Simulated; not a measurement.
# A self-consistent single point of Zn3FeS4 (R3m, 8 atoms in the cell) with the unnamed code

Method of the run: LDA (PW92), default PAW files made with PBE (plane waves; the unnamed code).

Input:

Input for the unnamed code:
```yaml
# Zn3FeS4
crystal:
  lattice:
    - [1.91745500, 1.10704300, 12.56758700]
    - [-1.91745500, 1.10704300, 12.56758700]
    - [0.00000000, -2.21408600, 12.56758700]
  atoms:
    - { symbol: Zn, position: [0.00004300, 0.00004300, 0.00004300] }
    - { symbol: Zn, position: [0.75006000, 0.75006000, 0.75006000] }
    - { symbol: Zn, position: [0.50007700, 0.50007700, 0.50007700] }
    - { symbol: Fe, position: [0.25011300, 0.25011300, 0.25011300], spin: 4.0 }
    - { symbol: S, position: [0.06248300, 0.06248300, 0.06248300] }
    - { symbol: S, position: [0.81247000, 0.81247000, 0.81247000] }
    - { symbol: S, position: [0.56275700, 0.56275700, 0.56275700] }
    - { symbol: S, position: [0.31202300, 0.31202300, 0.31202300] }
kpoints:
  mp_grid: { grid: [7, 7, 7] }
hamiltonian:
  xc: lda
  pseudopotentials: { kind: paw }
magnetization:
  spin_polarized: true
scf:
  occupations: { method: methfessel_paxton, width: 0.0037 Ry }
output:
  forces: true
  eigenvalues: true
  stress: true
```

Log, with long lists cut:

```
WARN basis.ecutwfc = 420 eV, the default
WARN dft: RAYON_NUM_THREADS=1 ignored (pool sized by the plan → 1); use --threads N
basis.fft_grid_basis auto: the FFT boxes are laid along the combinations [[1, 0, -1], [0, 1, -1], [0, 0, 1]] of the cell's own vectors, 3.835, 3.835 and 12.761 …
Pseudopotentials: kind: paw
Pseudopotential: Zn, paw, valence charge 12
Pseudopotential: Fe, paw, valence charge 16
Pseudopotential: S, paw, valence charge 6
Crystal: 8 atoms, lattice volume = 160.064 Å³
Basis set: ecut = 420 eV, 3097 PW (Γ), FFT grids on a1−a3, a2−a3, a3
Bands: 48, of which v1, the nominal top of the filled ones, is band 38 counted from 1 (37 counted from 0)
Symmetry: 6 space group operations
Space group: R3m (ITA 160), of the structure as read, at distance tolerance 5.4e-5 Å
Magnetic group: BNS 160.65 (UNI 1295), of the structure as read, at distance tolerance 5.4e-5 Å
k-points: 44 of 343 (time reversal used)
PAW frozen core: Zn, regenerated for the run's functional, and the local potential with it
PAW frozen core: Fe, regenerated for the run's functional, and the local potential with it
PAW frozen core: S, regenerated for the run's functional, and the local potential with it
Initial density: superposition of atomic densities (chi_scale 0.1, normalization cell, long waves 31 % of neutral atoms (reshape's long-wave potential 1.31 eV rms, cloud 2.27 Å wide))
Starting moments: Σ|m| = 4 μB on 1 of 8 sites
Initial wavefunctions: pseudopotential atomic-orbital guess
Eigensolver: davidson
Functional: x = slater, c = lda
SCF iter   1: F=—  HF=-17642.170358 eV  |F-HF|=—  |Δ(HF+E_count)|=         —  Δρ=2.25e-2 (↑2.25e-2 ↓2.21e-2)  dr2=4.65e0  dr2_m=3.09e-2  M=4.020 μB ∫|m|=4.029 μB  β_m=0.30  ethr=3.10e-3  ⟨swp⟩=7.7  Hψ=17259  notcnv=0  defer=2
Mixer restart at iter 1: flushing history
all-band conjugate gradients solve this SCF's bands
preconditioner: auto → Kerker (q_TF=auto, 2.410 Å⁻¹)
spin=Collinear: Kerker preconditioning applied to the charge; magnetization (m = ρ↑ − ρ↓) channel mixes plain (no charge-response kernel on spin).
SCF iter   2: F=—  HF=-17641.724174 eV  |F-HF|=—  |Δ(HF+E_count)|=   4.46e-1  Δρ=1.38e-2 (↑1.38e-2 ↓1.38e-2)  dr2=2.67e0  dr2_m=3.41e-2  M=3.951 μB ∫|m|=3.961 μB  β_m=0.49  ethr=3.10e-3  ⟨swp⟩=1.9  Hψ=5386  notcnv=0  defer=272
   [... lines left out ...]
SCF iter  21: F=—  HF=-17641.430020 eV  |F-HF|=—  |Δ(HF+E_count)|=   1.59e-6  S|Δr|=    0.00e0  Δρ=2.10e-5 (↑7.37e-6 ↓2.10e-5)  dr2=1.97e-6  dr2_m=1.53e-7  M=3.880 μB ∫|m|=3.885 μB  β_m=0.91  ethr=1.96e-8  ⟨swp⟩=2.0  Hψ=4420  notcnv=0  defer=311
SCF iter  22: F=—  HF=-17641.430020 eV  |F-HF|=—  |Δ(HF+E_count)|=   2.83e-7  S|Δr|=    0.00e0  Δρ=7.52e-6 (↑3.49e-6 ↓7.52e-6)  dr2=2.98e-7  dr2_m=1.46e-8  M=3.879 μB ∫|m|=3.885 μB  β_m=0.95  ethr=2.59e-9  ⟨swp⟩=2.6  Hψ=6167  notcnv=0  defer=311
SCF iter  23: F=—  HF=-17641.430020 eV  |F-HF|=—  |Δ(HF+E_count)|=   1.09e-8  S|Δr|=    0.00e0  Δρ=5.16e-6 (↑5.16e-6 ↓5.04e-6)  dr2=1.63e-7  dr2_m=1.45e-10  M=3.879 μB ∫|m|=3.885 μB  β_m=0.72  ethr=3.92e-10  ⟨swp⟩=2.0  Hψ=6364  notcnv=0  defer=311
SCF iter  24: F=-17641.430020 eV  HF=-17641.430020 eV  |F-HF|=4.69e-8  |Δ(HF+E_count)|=   7.57e-8  S|Δr|=    0.00e0  Δρ=4.58e-6 (↑1.75e-6 ↓4.58e-6)  dr2=6.03e-8  dr2_m=1.10e-8  M=3.879 μB ∫|m|=3.885 μB  ethr=1.32e-10  ⟨swp⟩=12.1  Hψ=18564  notcnv=0
SCF 1 converged in 24 iterations: F = -17641.430020 eV  dr2 = 6.03e-8
Stability not checked (fill_not_monotonic)
SCF converged after 24 iterations
Magnetization: 3.8795 μB (39.9397 up, 36.0603 down)
Absolute magnetization: 3.8846 μB (∫|ρ↑−ρ↓|, with the PAW one-centre terms)
Spin contamination: 0.0303 ħ² per cell (⟨S²⟩ above its minimum at these occupations)
Per-site moments (μB) at R_I (Å): [(0.013918325693983205, 0.9710911636965002), (0.0024780914657716925, 0.9694817432446451), (0.015123098292048278, 0.969638350956543), (3.1457694959210087, 0.9628483975728752), (0.011892658090003439, [...]
Free energy (F): -17641.430020 eV
Harris-Foulkes:  -17641.430020 eV  (|F-HF|=4.69e-8)
Internal energy: -17641.430306 eV  (E = F + TS)
E sigma→0 (E₀):  -17641.430091 eV
Entropy (-TS):   0.000286 eV (0.036 meV/atom)
Fermi energy:    6.669300 eV
--- Per-component energies (eV) ---
  E_band       = -404.849176
  E_kinetic    = 1164.146794
  E_local      = -9657.376033  (includes V_loc(G=0)·N_el)
  E_nonlocal   = 2199.237747
  E_hartree    = 4033.654528
  E_xc         = -903.496188
  E_vxc        = -656.446059  (∫ρ·V_xc dr)
  E_paw        = -8854.247633  (= ΣΔE_a)
  E_vpaw       = -1521.734531  (= ΣTr[D̂ρ^β])
  E_aug_tail   = -0.000213  (compensation charges beyond the density's cutoff)
  E_ewald      = -5629.035059
  E_core_change = 5.685750  (= ΣΔE_core)
  E_smearing   = 0.000286  (= −TS)
  E_closure    = 0.000000  (closes the sum)
  Σ components = -17641.430020   (vs F -17641.430020, Δ=0.00e0)
--- Forces (eV/Å), atoms counted from 1 ---
  atom   1  Zn     0.00000000    -0.00000000    -0.01178651
  atom   2  Zn     0.00000000    -0.00000000     0.01262247
  atom   3  Zn     0.00000000    -0.00000000     0.02940580
  atom   4  Fe     0.00000000    -0.00000000    -0.06457398
  atom   5  S      0.00000000     0.00000000    -0.00393406
  atom   6  S      0.00000000     0.00000000     0.00204259
  atom   7  S      0.00000000     0.00000000     0.15772461
   [... lines left out ...]
--- Stress (GPa, compression-positive) ---
       -6.525471       0.000000       0.000000
        0.000000      -6.525471       0.000000
        0.000000       0.000000      -6.236451
  P = ⅓ Tr σ = -6.4291 GPa (-64.291 kbar)
  The stress holds the Pulay correction. Without it, at fixed plane waves, as pw.x and ABINIT print it: P = -6.4713 GPa
--- Band table (eV; the first three rows and the last of 88) ---
  k-point 0 ↑: bands = ["-81.7296", "-48.2740", "-48.1022", "-48.1022", "-7.3959", "-7.0167", "-6.9339", "-6.4809", "-0.8188", "-0.8150", "-0.8150", "-0.7654", "-0.7654", "-0.7552", "-0.7324", "-0.7324", "-0.3842", "-0.3770", "-0.3770", "-0.3642", [...]
  k-point 1 ↑: bands = ["-81.7296", "-48.2740", "-48.1026", "-48.1023", "-7.2623", "-6.9147", "-6.8200", "-6.4112", "-0.8283", "-0.7970", "-0.7881", "-0.7586", "-0.7342", "-0.7340", "-0.7124", "-0.6965", "-0.4419", "-0.3864", "-0.3823", "-0.3659", [...]
  k-point 2 ↑: bands = ["-81.7296", "-48.2739", "-48.1035", "-48.1025", "-6.9212", "-6.6461", "-6.5680", "-6.2613", "-0.8323", "-0.7430", "-0.7339", "-0.7265", "-0.6914", "-0.6680", "-0.6139", "-0.6030", "-0.4778", "-0.4075", "-0.3744", "-0.3648", [...]
  k-point 43 ↓: bands = ["-78.2124", "-44.7877", "-44.7196", "-44.7191", "-7.1614", "-6.9773", "-6.5502", "-6.2981", "-0.8192", "-0.7917", "-0.7791", "-0.7404", "-0.7193", "-0.7190", "-0.6872", "-0.6464", "-0.4769", "-0.3766", "-0.3755", "-0.3534", [...]
```

The run converged in 24 iterations.

The starting cell comes from a database of computed structures (which also holds hypothetical and non-ambient phases and stackings), without a prior relaxation at this level. With one magnetic atom in the cell only a parallel order is possible. With a pressure of about -6 GPa the cell is away from its equilibrium volume at this level. The unnamed code's pressure includes its estimate of the finite-basis (Pulay) stress.

Cost on one core of a shared machine: roughly 70 s.
